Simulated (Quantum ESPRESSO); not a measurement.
Quantum ESPRESSO 7.5, DFT, PBE, plane waves, SSSP 1.1.2 efficiency PBE: hcp Ti, atoms displaced, 4 atoms. Basis and mesh were picked for this test and aren't claimed converged.

```json
{
 "cell": "5.90, 2.95, 4.68 Å; 90, 90, 120°",
 "distance_to_the_nearest_atom": "2.71 to 2.80 Å",
 "task": "scf",
 "k mesh": "4×8×5",
 "ecutwfc": "45 Ry",
 "ecutrho": "360 Ry",
 "occupations": "smearing",
 "smearing": "mv",
 "degauss": "0.02 Ry",
 "conv_thr": "4e-09 Ry",
 "tprnfor": "true",
 "tstress": "false",
 "k-point pools (-nk)": "8",
 "diagonalization": "david (default)",
 "k-points computed": "82",
 "bands": "29",
 "electrons": "48",
 "G-vectors of the density": "54919",
 "FFT grid": "72×36×54"
}
```

One run each.

All on 8 ranks. Base settings, kept where nothing else is said: mixing_mode = plain (default), mixing_beta = 0.7 (default), mixing_ndim = 8 (default). The settings tried:
- mixing_mode = local-TF, mixing_beta = 0.4
- mixing_beta = 1
- mixing_ndim = 2
- mixing_ndim = 16
- mixing_ndim = 4
- mixing_mode = local-TF, mixing_beta = 0.1
- mixing_beta = 0.2
- mixing_mode = TF
- mixing_mode = TF, mixing_beta = 0.4
- mixing_mode = local-TF, mixing_beta = 0.2
- mixing_mode = TF, mixing_beta = 0.2
- mixing_mode = TF, mixing_beta = 0.1
- mixing_mode = local-TF
- mixing_beta = 0.1
- the base settings
- mixing_beta = 0.4
- mixing_mode = TF, mixing_beta = 1

**Question.** Which settings need the fewest SCF iterations, which the most, and do any fail to converge?

**Answer.** Fewest SCF iterations, with those close behind: mixing_mode = local-TF, mixing_beta = 0.4 (13); mixing_mode = local-TF (13); mixing_mode = TF, mixing_beta = 0.4 (15); mixing_mode = TF, mixing_beta = 1 (15); mixing_beta = 0.4 (16); mixing_mode = TF (16); mixing_mode = local-TF, mixing_beta = 0.2 (16). Most among those that reach the base run's result: mixing_mode = local-TF, mixing_beta = 0.1 (25); mixing_ndim = 4 (24); mixing_beta = 1 (24); mixing_mode = TF, mixing_beta = 0.1 (23); mixing_beta = 0.1 (22). No convergence: mixing_ndim = 2 (not converged after the 100 iterations allowed).

```csv
setting,SCF iterations,end
"mixing_mode = local-TF, mixing_beta = 0.4",13,converged
mixing_mode = local-TF,13,converged
"mixing_mode = TF, mixing_beta = 0.4",15,converged
"mixing_mode = TF, mixing_beta = 1",15,converged
mixing_beta = 0.4,16,converged
mixing_mode = TF,16,converged
"mixing_mode = local-TF, mixing_beta = 0.2",16,converged
the base settings,17,converged
mixing_ndim = 16,17,converged
"mixing_mode = TF, mixing_beta = 0.2",18,converged
mixing_beta = 0.2,19,converged
mixing_beta = 0.1,22,converged
"mixing_mode = TF, mixing_beta = 0.1",23,converged
mixing_beta = 1,24,converged
mixing_ndim = 4,24,converged
"mixing_mode = local-TF, mixing_beta = 0.1",25,converged
mixing_ndim = 2,100,not converged
```
